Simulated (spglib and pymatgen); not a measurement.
**Cs$_{2}$LiPrBr$_{6}$ structure problem**

```yaml
crystal:
  lattice:
    - [0.00000, 5.69982, 5.69982]
    - [5.69982, 0.00000, 5.69982]
    - [5.69982, 5.69982, 0.00000]
  atoms:
    - { symbol: Cs, position: [0.75000, 0.75000, 0.75000] }
    - { symbol: Cs, position: [0.25000, 0.25000, 0.25000] }
    - { symbol: Li, position: [0.50000, 0.50000, 0.50000] }
    - { symbol: Pr, position: [0.00000, 0.00000, 0.00000] }
    - { symbol: Br, position: [0.74463, 0.25537, 0.25537] }
    - { symbol: Br, position: [0.25537, 0.74463, 0.74463] }
    - { symbol: Br, position: [0.25537, 0.74463, 0.25537] }
    - { symbol: Br, position: [0.74463, 0.25537, 0.74463] }
    - { symbol: Br, position: [0.25537, 0.25537, 0.74463] }
    - { symbol: Br, position: [0.74463, 0.74463, 0.25537] }
```

Give the reciprocal lattice vectors (with 2π) and the volume of the Brillouin zone.

rows in 1/Å:
```
-0.5512   0.5512   0.5512
 0.5512  -0.5512   0.5512
 0.5512   0.5512  -0.5512
```

Zone volume 0.6698 Å⁻³.

How many irreducible k-points remain of a Γ-centred 6×6×6 mesh, with time reversal?

16 of 216.

Which high-symmetry points and path would a band plot use?

Several could match; the one computed here: the path of Hinuma et al. (seekpath, lattice type cF2): Γ–X, X–U, K–Γ, Γ–L, L–W, W–X.

```csv
point,k1,k2,k3
Γ,0.0000,0.0000,0.0000
X,0.5000,0.0000,0.5000
U,0.6250,0.2500,0.6250
K,0.3750,0.3750,0.7500
L,0.5000,0.5000,0.5000
W,0.5000,0.2500,0.7500
```

Coordinates from mp-1111839 of the Materials Project (computed, not measured). By spglib and pymatgen, symprec 0.01 Å.
